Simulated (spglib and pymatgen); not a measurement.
**Y₃In in P6₃/mmc**

Space group P6₃/mmc (No. 194); a = b = 6.907 Å, c = 5.658 Å, α = β = 90.00°, γ = 120.00°

| atom | site | symmetry | x | y | z |
|---|---|---|---|---|---|
| Y | 6h | mm2 | 0.1713 | 0.3426 | 0.2500 |
| In | 2d | -6m2 | 0.6667 | 0.3333 | 0.2500 |

Problem. Do the factor-group analysis of the Γ-point phonons.

Solution. Point group 6/mmm, 8 atoms in the primitive cell, 24 modes. Γ = A1g + A2g + 2B1g + E1g + 3E2g + 2A2u + B1u + B2u + 3E1u + E2u. Acoustic: A2u + E1u. IR active: A2u + 2E1u. Raman active: A1g + E1g + 3E2g. Silent: A2g + 2B1g + B1u + B2u + E2u. (Labels as in phonopy's character tables, standard setting.)

Structure: Materials Project mp-1187884, relaxed with DFT. (spglib and pymatgen; tolerance 0.01 Å.)
